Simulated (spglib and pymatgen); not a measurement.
Here is the system:

```xyz
24
Lattice="10.5953 0.0000 0.0000 -5.2976 9.1758 0.0000 0.0000 0.0000 6.3462" Properties=species:S:1:pos:R:3 pbc="T T T"
Nd     7.9775     1.9989     2.9088
Nd     2.2576     7.9082     6.0819
Nd     4.8754     5.9093     2.9088
Nd    -2.6799     7.1768     6.0819
Nd     3.0400     1.2675     2.9088
Nd     0.4223     3.2665     6.0819
Cu     0.0000     0.0000     0.0480
Cu     0.0000     0.0000     3.2211
Sn     0.0000     6.1172     2.4207
Sn     5.2976     3.0586     5.5938
Se     5.5893     0.7832     4.5075
Se     2.1163     5.2321     1.3344
Se     7.1223     4.4489     4.5075
Se    -0.2917     8.3925     1.3344
Se     3.1813     3.9436     4.5075
Se    -1.8247     4.7269     1.3344
Se     5.2976     3.0586     1.7399
Se     0.0000     6.1172     4.9131
Se    -3.4035     7.7591     3.1477
Se     2.1739     0.9321     6.3209
Se     0.2798     2.3487     3.1477
Se     8.7011     1.4166     6.3209
Se     3.1237     8.2437     3.1477
Se     5.0179     6.8270     6.3209
```

Q: What is the symmetry of this crystal? Give space group, standard cell and sites.

A: Hexagonal, point group 6, Pearson symbol hP24; the primitive cell holds 24 atoms. Sites, in one of the equivalent choices of origin:

Space group P6₃ (No. 173); a = 10.595 Å, b = 10.595 Å, c = 6.346 Å, α = 90.00°, β = 90.00°, γ = 120.00°

```tsv
atom	site	symmetry	x	y	z
Nd	6c	1	0.3560	0.1381	0.4583
Cu	2a	3..	0.0000	0.0000	0.0076
Sn	2b	3..	0.3333	0.6667	0.3814
Se	6c	1	0.0854	0.5151	0.2103
Se	2b	3..	0.6667	0.3333	0.2742
Se	6c	1	0.1544	0.2560	0.4960
```

The structure is the DFT-relaxed one (GGA, GGA+U or r2SCAN) of Materials Project entry mp-18303. Analysis: spglib and pymatgen, 0.01 Å.
